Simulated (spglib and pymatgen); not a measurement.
Ba6Br2N3Cl: a form to analyse

```
CELL_PARAMETERS angstrom
      9.93275    -2.09308     0.00000
      9.93275     2.09308     0.00000
     -3.31590     0.00000     8.63137
ATOMIC_POSITIONS crystal
  Ba 0.51383 0.51383 0.71766
  Ba 0.48617 0.48617 0.28234
  Ba 0.84732 0.84732 0.38172
  Ba 0.15268 0.15268 0.61828
  Ba 0.17983 0.17983 0.04817
  Ba 0.82017 0.82017 0.95183
  Br 0.33338 0.33338 0.66671
  Br 0.66662 0.66662 0.33329
  N  0.00000 0.00000 0.50000
  N  0.33327 0.33327 0.16658
  N  0.66673 0.66673 0.83342
  Cl 0.00000 0.00000 0.00000
```

**Question.** Give the reciprocal lattice vectors (with 2π) and the volume of the Brillouin zone.

**Answer.** rows in 1/Å:
```
 0.3163  -1.5009   0.1215
 0.3163   1.5009   0.1215
 0.0000   0.0000   0.7279
```

Zone volume 0.6912 Å⁻³.

**Question.** How many irreducible k-points remain of a Γ-centred 8×8×4 mesh, with time reversal?

**Answer.** 78 of 256.

Coordinates from mp-1227976 of the Materials Project (computed, not measured). (spglib and pymatgen; tolerance 0.01 Å.)
